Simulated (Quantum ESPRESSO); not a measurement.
# Convergence study of shifted k-point meshes for MgSe (P3m1, 4 atoms in the cell)

```
CELL_PARAMETERS angstrom
      4.23413     0.00000     0.00000
     -2.11707     3.66687     0.00000
      0.00000     0.00000     6.83717
ATOMIC_POSITIONS crystal
  Mg 0.66667 0.33333 0.50562
  Mg 0.33333 0.66667 0.99831
  Se 0.66667 0.33333 0.87669
  Se 0.33333 0.66667 0.37669
```

Computed with LDA (PZ), GBRV 1.5 ultrasoft (LDA) pseudopotentials (plane waves; Quantum ESPRESSO 7.5).

Base settings: ecutwfc = 40 Ry; ecutrho = 200 Ry; occupations = fixed; potentials = {Mg: mg_lda_v1.4.uspp.F.UPF, Se: se_lda_v1.uspp.F.UPF}; K_POINTS = automatic 3 3 2 0 0 0; nbnd = 22; conv_thr = 1e-10 Ry.

Shifted meshes do not hold Γ, so a gap read on them misses any band edge there.

Only quantities that move along the ladder and can be compared are tabulated.

The count of work is k-points × plane waves × bands × iterations; it is no time. 

The starting cell comes from a database of computed structures (which also holds hypothetical and non-ambient phases and stackings), without a prior relaxation at this level. Its lattice was rescaled by up to half a per cent. One atom was moved a little off its site on purpose.

| K_POINTS | free energy less the last step's (meV/atom) | pressure (GPa) | largest difference of a force vector from the last step's (eV/Å) | gap on the mesh (eV) | count of work / last |
|---|---|---|---|---|---|
| automatic 2 2 1 1 1 1 | -23.81 | -2.35 | 0.019 | 5.004 | 0.0019 |
| automatic 2 2 2 1 1 1 | -58.56 | -2.54 | 0.009 | 4.393 | 0.0028 |
| automatic 3 3 2 1 1 1 | -9.95 | -2.22 | 0.001 | 3.925 | 0.0057 |
| automatic 4 4 2 1 1 1 | -2.04 | -2.15 | 0.001 | 3.787 | 0.0095 |
| automatic 4 4 3 1 1 1 | -2.06 | -2.15 | 0.001 | 3.455 | 0.015 |
| automatic 5 5 3 1 1 1 | -0.62 | -2.14 | 0.000 | 3.260 | 0.023 |
| automatic 6 6 3 1 1 1 | -0.32 | -2.14 | 0.001 | 3.142 | 0.031 |
| automatic 6 6 4 1 1 1 | -0.10 | -2.13 | 0.000 | 2.987 | 0.040 |
| automatic 7 7 4 1 1 1 | -0.03 | -2.13 | 0.000 | 2.904 | 0.053 |
| automatic 8 8 4 1 1 1 | -0.02 | -2.13 | 0.000 | 2.849 | 0.068 |
| automatic 9 9 5 1 1 1 | -0.01 | -2.13 | 0.000 | 2.724 | 0.11 |
| automatic 11 11 6 1 1 1 | 0.00 | -2.13 | 0.000 | 2.621 | 0.19 |
| automatic 13 13 7 1 1 1 | 0.00 | -2.13 | 0.000 | 2.558 | 0.31 |
| automatic 16 16 9 1 1 1 | 0.00 | -2.13 | 0.000 | 2.493 | 0.59 |
| automatic 19 19 11 1 1 1 | 0.00 | -2.13 | 0.000 | 2.457 | 1.0 |

Coarsest K_POINTS that holds the forces within 0.005 eV/Å of the last step, with all finer ones: automatic 3 3 2 1 1 1, at 0.0057 of the last step's count of work; the step before is off by 0.009 eV/Å.

Coarsest K_POINTS that holds the pressure within 0.05 GPa of the last step, with all finer ones: automatic 4 4 2 1 1 1, at 0.0095 of the last step's count of work; the step before is off by 0.08 GPa.

Two neighbours can agree and both be off: automatic 4 4 2 1 1 1 and automatic 4 4 3 1 1 1 differ by 0.02 meV/atom in the free energy, yet lie about 2.1 meV/atom from the last step.
